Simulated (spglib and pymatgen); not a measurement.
# Re2PbO6: a form to analyse

A powder of Re2PbO6 is trigonal.

Simulated powder pattern, Co Kα, λ = 1.79026 Å (kinematic, ideal powder, no thermal factors, no anomalous dispersion; the 18 strongest lines at most, above 1 %, up to 2θ = 90°):

```tsv
2θ (°)	I/Imax (%)
14.57	2.7
21.62	1.7
27.71	7.2
34.20	87
34.36	100
44.70	3.8
47.39	2.2
49.26	29
51.77	1.3
57.24	10
61.44	37
61.55	21
68.49	30
68.80	1.9
72.43	13
74.35	1.3
82.59	15
89.00	16
```

Index the lines and give the lattice centring and cell parameters.

Centring R, a = b = 10.497 Å, c = 11.213 Å, α = β = 90.00°, γ = 120.00°. Lines: 14.57° (1 0 -1 1), 21.62° (0 1 -1 2), 27.71° (0003), 34.20° (1 1 -2 3), 34.36° (3 0 -3 0), 44.70° (3 0 -3 3)+(0 3 -3 3), 47.39° (4 0 -4 1), 49.26° (2 2 -4 3), 51.77° (3 2 -5 1), 57.24° (0006), 61.44° (1 4 -5 3)+(4 1 -5 3), 61.55° (3 3 -6 0), 68.49° (3 0 -3 6)+(0 3 -3 6), 68.80° (3 3 -6 3), 72.43° (6 0 -6 0), 74.35° (4 3 -7 1), 82.59° (2 5 -7 3)+(5 2 -7 3), 89.00° (3 3 -6 6). The structure behind the pattern has space group R-3m, hexagonal axes (No. 166); the lines alone need not fix it.

Coordinates from mp-558655 of the Materials Project (computed, not measured). Worked out with spglib and pymatgen to 0.01 Å.
